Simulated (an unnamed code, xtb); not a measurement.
Potential energy curve for AlH, singlet. Each curve is given relative to its own lowest point near equilibrium.

```json
[
 {"R / Å": "1.25", "A": "37.1", "B": "35.3", "C": "35.0", "D": "50.7"},
 {"R / Å": "1.35", "A": "18.8", "B": "17.3", "C": "17.0", "D": "28.5"},
 {"R / Å": "1.40", "A": "12.6", "B": "11.3", "C": "11.0", "D": "20.9"},
 {"R / Å": "1.50", "A": "4.6", "B": "3.8", "C": "3.5", "D": "10.4"},
 {"R / Å": "1.59", "A": "1.1", "B": "0.7", "C": "0.5", "D": "4.7"},
 {"R / Å": "1.66", "A": "0.1", "B": "0.0", "C": "0.0", "D": "2.0"},
 {"R / Å": "1.68", "A": "0.0", "B": "0.0", "C": "0.1", "D": "1.4"},
 {"R / Å": "1.80", "A": "1.2", "B": "1.8", "C": "2.1", "D": "0.0"},
 {"R / Å": "1.82", "A": "1.6", "B": "2.3", "C": "2.7", "D": "0.0"},
 {"R / Å": "1.93", "A": "4.6", "B": "5.8", "C": "6.5", "D": "1.2"},
 {"R / Å": "2.06", "A": "9.2", "B": "11.0", "C": "12.3", "D": "4.2"},
 {"R / Å": "2.24", "A": "16.6", "B": "19.1", "C": "21.3", "D": "10.1"},
 {"R / Å": "2.48", "A": "26.7", "B": "29.8", "C": "33.1", "D": "20.0"},
 {"R / Å": "2.74", "A": "36.8", "B": "40.3", "C": "41.0", "D": "31.7"},
 {"R / Å": "2.98", "A": "44.7", "B": "48.3", "C": "45.2", "D": "42.6"},
 {"R / Å": "3.30", "A": "53.0", "B": "56.2", "C": "48.2", "D": "56.6"},
 {"R / Å": "3.74", "A": "60.1", "B": "62.8", "C": "50.0", "D": "74.3"},
 {"R / Å": "4.08", "A": "63.0", "B": "65.3", "C": "50.6", "D": "87.2"},
 {"R / Å": "4.44", "A": "—", "B": "66.7", "C": "50.9", "D": "100.1"},
 {"R / Å": "5.00", "A": "—", "B": "67.5", "C": "51.1", "D": "118.6"},
 {"R / Å": "5.78", "A": "—", "B": "67.8", "C": "51.1", "D": "139.1"},
 {"R / Å": "6.68", "A": "—", "B": "67.8", "C": "51.1", "D": "—"}
]
```

Energies in kcal/mol.

**Question.** Assign the columns to these levels of theory: CASSCF(4,5)/cc-pVDZ (unnamed code); the unnamed code with full CI/cc-pVDZ, frozen core; GFN1-xTB in xtb; UHF/cc-pVDZ (unnamed code).

**Answer.** A is CASSCF(4,5); B is FCI; C is UHF; D is GFN1-xTB.

A dash means that the run gave no value there, or that the column was ended at a point which the program doubted or which failed a test of continuity chosen for this set; such a test can also cut sound points.

The unrestricted determinant behind UHF is spin-contaminated at 1.25 to 1.82, 2.48 to 6.68 Å (<S²> up to 1.0, against 0.00 for a pure singlet).
